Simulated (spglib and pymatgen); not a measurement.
# Er$_{2}$WO$_{6}$: one structure

```cif
data_Er8O24W4
_chemical_formula_sum 'Er8 W4 O24'
_space_group_name_H-M_alt 'P2/c'
_space_group_IT_number 13
_space_group_name_Hall '-P 2yc'
_cell_length_a 7.56888
_cell_length_b 5.29068
_cell_length_c 11.26738
_cell_angle_alpha 90.000
_cell_angle_beta 104.707
_cell_angle_gamma 90.000
loop_
_space_group_symop_operation_xyz
  'x, y, z'
  '-x, -y, -z'
  '-x, y, -z+1/2'
  'x, -y, z+1/2'
loop_
_atom_site_label
_atom_site_type_symbol
_atom_site_symmetry_multiplicity
_atom_site_Wyckoff_symbol
_atom_site_fract_x
_atom_site_fract_y
_atom_site_fract_z
_atom_site_occupancy
Er1 Er 4 g 0.20340 0.18460 0.57830 1
Er2 Er 2 f 0.50000 0.31700 0.25000 1
Er3 Er 2 e 0.00000 0.26100 0.25000 1
W1 W 4 g 0.27820 0.74470 0.38640 1
O1 O 4 g 0.21140 0.53770 0.22680 1
O2 O 4 g 0.06130 0.04020 0.89610 1
O3 O 4 g 0.28920 0.01750 0.27100 1
O4 O 4 g 0.36700 0.15310 0.04950 1
O5 O 4 g 0.48830 0.64130 0.11360 1
O6 O 4 g 0.15050 0.46940 0.43020 1
```

Treat the ions as point charges Er +3, W +6, O -2: what are the Madelung potentials and the lattice sum per formula unit?

Ewald energy -426.97 eV per Er2WO6 (-41197 kJ/mol). Potentials: Er (4g) -32.88 V, Er (2f) -33.37 V, Er (2e) -32.26 V, W (4g) -60.38 V, O (4g at 0.211, 0.538, 0.227) 24.03 V, O (4g at 0.061, 0.040, 0.896) 25.23 V, O (4g at 0.289, 0.017, 0.271) 24.32 V, O (4g at 0.367, 0.153, 0.049) 24.27 V, O (4g at 0.488, 0.641, 0.114) 24.66 V, O (4g at 0.150, 0.469, 0.430) 24.75 V (zero of potential: the cell average). This is the point-charge term alone, without repulsion, polarisation or covalency.

The structure is the DFT-relaxed one (GGA, GGA+U or r2SCAN) of Materials Project entry mp-17201. (spglib and pymatgen; tolerance 0.01 Å.)
